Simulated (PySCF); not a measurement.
Gas-phase reaction: 2 In(CH₃)₃.NH₃ + InH → 3 InCH₃ + 2 NH₂ + 3 CH₄

Computed with PySCF and rigid-rotor harmonic-oscillator thermochemistry at 1 bar. † marks an energy on the PBE0/def2-TZVP geometry and frequencies. MP2 freezes the core. Open shells (unrestricted): NH₂ (multiplicity 2); the rest are closed-shell singlets. B3LYP is the form with VWN-RPA correlation. In: scalar-relativistic def2 core potential, no spin-orbit coupling. Adducts (In(CH₃)₃.NH₃) have no counterpoise correction, and HF, PBE, BLYP, B3LYP and PBE0 lack dispersion. In(CH₃)₃.NH₃, InH, InCH₃: computed as isolated molecules; such fragments, hydroxides, amides, oligomers or adducts are transient or little studied in the gas. MP2 isn't extrapolated to the basis-set limit; its ΔH°(298 K) is 517.8 kJ in def2-SVP and 523.6 kJ in def2-TZVPP. The harmonic model lacks anharmonicity and excited electronic states, which grow with temperature; levels with a mode under 35 cm⁻¹ are left out. Soft modes under 120 cm⁻¹ make the harmonic entropy rough for In(CH₃)₃.NH₃.

ΔH° and ΔS° at 298 K: B3LYP/def2-TZVP† 350 kJ, 603 J/K; HF/def2-TZVP† 210 kJ, 603 J/K; MP2/def2-SVP† 518 kJ, 603 J/K; r2SCAN/def2-TZVP† 446 kJ, 603 J/K; LDA/def2-TZVP† 655 kJ, 603 J/K.

Q: With the heat capacities included, give log10 K (1 bar) at 500, 600, 1600, 1800, 2500 K from B3LYP/def2-TZVP†, HF/def2-TZVP†, MP2/def2-SVP†, r2SCAN/def2-TZVP†, LDA/def2-TZVP†.

A: 
| T (K) | B3LYP/def2-TZVP† | HF/def2-TZVP† | MP2/def2-SVP† | r2SCAN/def2-TZVP† | LDA/def2-TZVP† |
|---|---|---|---|---|---|
| 500 | -5.4 | 9.3 | -22.9 | -15.4 | -37.2 |
| 600 | 0.5 | 12.7 | -14.2 | -7.9 | -26.1 |
| 1600 | 16.8 | 21.4 | 11.4 | 13.7 | 6.9 |
| 1800 | 17.7 | 21.8 | 12.8 | 14.9 | 8.8 |
| 2500 | 19.3 | 22.3 | 15.8 | 17.3 | 13.0 |
